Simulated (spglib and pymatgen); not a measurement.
**YbAgSn structure problem**

A powder of YbAgSn is hexagonal.

Simulated powder pattern, Mo Kα, λ = 0.71073 Å (kinematic, ideal powder, no thermal factors, no anomalous dispersion; the 18 strongest lines at most, above 1 %, up to 2θ = 45°):

```csv
2θ (°),I/Imax (%)
9.77,5.2
14.91,100
16.96,74
17.93,4.1
22.58,8.2
22.65,33
24.66,2.9
28.38,25
28.43,34
29.59,15
34.30,9.4
35.61,5.5
37.54,10
37.59,14
39.69,3.8
41.46,7.3
41.50,4.9
43.45,5.6
```

Question: What lattice and cell parameters give these lines?

Answer: Centring P, a = 4.8207 Å, b = 4.8207 Å, c = 10.8890 Å, α = 90.00°, β = 90.00°, γ = 120.00°. Lines: 9.77° (1 0 -1 0), 14.91° (1 0 -1 3), 16.96° (1 1 -2 0), 17.93° (1 0 -1 4), 22.58° (0006), 22.65° (2 0 -2 3), 24.66° (1 0 -1 6), 28.38° (1 1 -2 6), 28.43° (2 1 -3 3), 29.59° (3 0 -3 0), 34.30° (2 2 -4 0), 35.61° (1 0 -1 9), 37.54° (3 0 -3 6), 37.59° (3 1 -4 3), 39.69° (2 0 -2 9), 41.46° (2 2 -4 6), 41.50° (4 0 -4 3), 43.45° (2 1 -3 9). The structure behind the pattern has space group P-6m2 (No. 187); the lines alone need not fix it.

The structure is the DFT-relaxed one (GGA, GGA+U or r2SCAN) of Materials Project entry mp-11069. (spglib and pymatgen; tolerance 0.01 Å.)
